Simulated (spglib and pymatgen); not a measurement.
Simulated powder pattern, Cu Kα, λ = 1.54184 Å (kinematic, ideal powder, no thermal factors, no anomalous dispersion; the 14 strongest lines at most, above 1 %, up to 2θ = 90°):

```
2θ (°)  I/Imax (%)
------  ----------
13.90           21
19.30           40
19.37           78
20.10           51
20.14          100
23.25           15
28.01           42
28.16           22
30.88           27
30.92           26
31.03           27
34.73           14
35.21           30
35.29           15
```

Q: To which candidate does the pattern belong?
A. NaTaAl(PO4)3, R3c, hexagonal axes (No. 161), a = b = 8.5503 Å, c = 22.2246 Å, α = β = 90.00°, γ = 120.00°
B. NaTa2Si2PO12, Cc (No. 9), a = 15.2613 Å, b = 8.8362 Å, c = 9.2103 Å, α = γ = 90.00°, β = 123.84°
C. Na3Hf2Si2PO12, Cc (No. 9), a = 15.8602 Å, b = 9.1182 Å, c = 9.1200 Å, α = γ = 90.00°, β = 124.82°

A: B, NaTa2Si2PO12, Cc (No. 9), a = 15.2613 Å, b = 8.8362 Å, c = 9.2103 Å, α = γ = 90.00°, β = 123.84°

Other candidates: NaTaAl(PO4)3, DFT-relaxed, Materials Project mp-2713437; Na3Hf2Si2PO12, DFT-relaxed, Materials Project mp-2713249.

Coordinates from mp-2713211 of the Materials Project (computed, not measured). By spglib and pymatgen, symprec 0.01 Å.
